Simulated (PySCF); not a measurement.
Gas-phase reaction: SF₄ + 3 S → 4 SF

Method: PySCF energies plus ideal-gas RRHO corrections (1 bar). 'Table' is the NASA 1993 thermochemical table (part measured, part estimated). † marks an energy on the PBE0/def2-TZVP geometry and frequencies; other levels use their own. MP2 freezes the core. 6-31G* has spherical d functions here. Open shells (unrestricted): S (multiplicity 3), SF (multiplicity 2); the rest are closed-shell singlets. Spin-orbit splitting is ignored; it lowers the true energy and changes the entropy of S, SF. MP2 isn't extrapolated to the basis-set limit. The table's entry may be an old estimate for SF₄, SF (not checked at source).

MP2/def2-SVP† gives ΔH°(298 K) = -3.1 kJ.

Question: What does HF/6-31G* give, and where does the table lie?

Answer: HF/6-31G*: 68.9 kJ. Table: -15.9 kJ.
